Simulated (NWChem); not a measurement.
CH4Cl2OSi; SMILES OC[SiH](Cl)Cl

```xyz
9

O     -0.8771     2.4504     0.1169
C     -1.2047     1.1793    -0.4358
Si    -0.0875    -0.0738     0.4331
Cl    -0.7035    -1.9702    -0.1490
Cl     1.8826     0.2204    -0.1218
H     -1.3591     3.1353    -0.3713
H     -1.0334     1.1301    -1.5226
H     -2.2569     0.9009    -0.2577
H     -0.1615     0.0021     1.9048
```
Atoms are numbered in this order, from 1.

Computed with NWChem. Pople sets run with spherical d functions. STO-3G and 3-21G are far too small for this property and stand as cheap habits. All runs use the structure optimised with B3LYP/6-31G* (spherical d). B3LYP is NWChem's, with the RPA form of VWN correlation. Field at 589 nm.

Problem. Order these runs by computing time, cheapest first, and give rough ratios: B3LYP/def2-SVP; B3LYP/STO-3G; B3LYP/def2-SVPD.

Solution. B3LYP/STO-3G (1), B3LYP/def2-SVP (5), B3LYP/def2-SVPD (20). Ratios are rough, from one shared machine; the cheapest took around 8 core-seconds (rough). What differs between the cheapest and the dearest: isotropic polarisability (bohr³) 28.0 → 73.2; anisotropy (bohr³) 15.8 → 16.4.
